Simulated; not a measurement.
Worked example: self-consistent single point of a sheet of MnP (2 atoms in the cell) in the unnamed code.

Method: PBE (plane waves, PAW; the unnamed code).

The change in words: lattice scaled in the plane by 0.97; basis.ecutwfc: 420 eV → 250 eV. Reference geometry:
```xyz
2
Lattice="3.7766 0.0000 0.0000 -1.8883 3.2706 0.0000 0.0000 0.0000 14.0000" Properties=species:S:1:pos:R:3 pbc="T T T"
Mn     1.8883     1.0902     7.0000
P      0.0000     2.1804     7.0000
```
Moments meant for the start (each program seeds them in its own way; μB, in the order of the atoms Mn P): 4.0 0.0.

Reference input (self-consistent single point, DFT, PBE, plane waves, default PAW files): basis.ecutwfc = 420 eV; kpoints.mp_grid.grid = 7 7 1; hamiltonian.xc = pbe; hamiltonian.pseudopotentials = {kind: paw} (the program's default PAW files); magnetization.spin_polarized = true; scf.occupations.method = cold; scf.occupations.width = 0.1 eV. This run's input differs from it in these lines:

Input for the unnamed code:
```diff
@@ -3,4 +3,4 @@
   lattice:
-    - [3.776622, 0.000000, 0.000000]
-    - [-1.888311, 3.270650, 0.000000]
+    - [3.663323, 0.000000, 0.000000]
+    - [-1.831662, 3.172530, 0.000000]
     - [0.000000, 0.000000, 14.000000]
@@ -10,3 +10,3 @@
 basis:
-  ecutwfc: 420.0 eV
+  ecutwfc: 250.0 eV
 kpoints:
```

The program printed (abridged):

```
SCF iter   1: F=—  HF=-4651.755319 eV  |F-HF|=—  |Δ(HF+E_count)|=         —  Δρ=2.64e-2 (↑2.64e-2 ↓1.97e-2)  dr2=2.39e0  dr2_m=3.83e-1  M=3.494 μB ∫|m|=3.713 μB  β_m=0.30  ethr=3.10e-3  ⟨swp⟩=7.0  Hψ=1566  notcnv=0
Mixer restart at iter 1: flushing history
all-band conjugate gradients solve this SCF's bands
preconditioner: auto → none
   [... lines left out ...]
SCF iter  22: F=—  HF=-4651.515701 eV  |F-HF|=—  |Δ(HF+E_count)|=   2.01e-6  S|Δr|=    0.00e0  Δρ=1.81e-5 (↑9.55e-6 ↓1.81e-5)  dr2=1.17e-7  dr2_m=2.41e-7  M=2.503 μB ∫|m|=3.039 μB  β_m=0.76  ethr=1.90e-8  ⟨swp⟩=2.7  Hψ=388  notcnv=0  defer=16
SCF iter  23: F=-4651.515702 eV  HF=-4651.515702 eV  |F-HF|=4.23e-9  |Δ(HF+E_count)|=   5.96e-7  S|Δr|=    0.00e0  Δρ=3.16e-6 (↑2.58e-6 ↓3.16e-6)  dr2=1.88e-8  dr2_m=7.21e-9  M=2.503 μB ∫|m|=3.039 μB  ethr=5.00e-10  ⟨swp⟩=10.1  Hψ=1366  notcnv=0
SCF 1 converged in 23 iterations: F = -4651.515702 eV  dr2 = 1.88e-8
the last iteration of the SCF fills more bands at one k-point than at another: 11 at σ=↑ k=0 and 12 at σ=↑ k=6 …
Stability not checked (fill_not_monotonic)
   [... lines left out ...]
Absolute magnetization: 3.0392 μB (∫|ρ↑−ρ↓|, with the PAW one-centre terms)
Free energy (F): -4651.515702 eV
Fermi energy:    -1.409417 eV
   [... lines left out ...]
  atom   2  P      0.00000000     0.00000000     0.00000000
--- Stress (GPa, compression-positive) ---
        3.994913      -0.000000      -0.000000
       -0.000000       3.994913       0.000000
       -0.000000       0.000000       0.002880
  P = ⅓ Tr σ = 2.6642 GPa (26.642 kbar)
  The stress holds the Pulay correction. Without it, at fixed plane waves, as pw.x and ABINIT print it: P = -7.0926 GPa
```

The run converged in 23 iterations. 

The starting cell was generated: these elements placed on a structure prototype, without a prior relaxation; it need not be a known phase or ordering of this composition. For this run, on top of that: lattice scaled in the plane by 0.97. With one magnetic atom in the cell only a parallel order is possible. The cutoff lies below the one recommended for these files.

These are the values that this program gave, and no reference: magnetic slabs can end in a higher state.
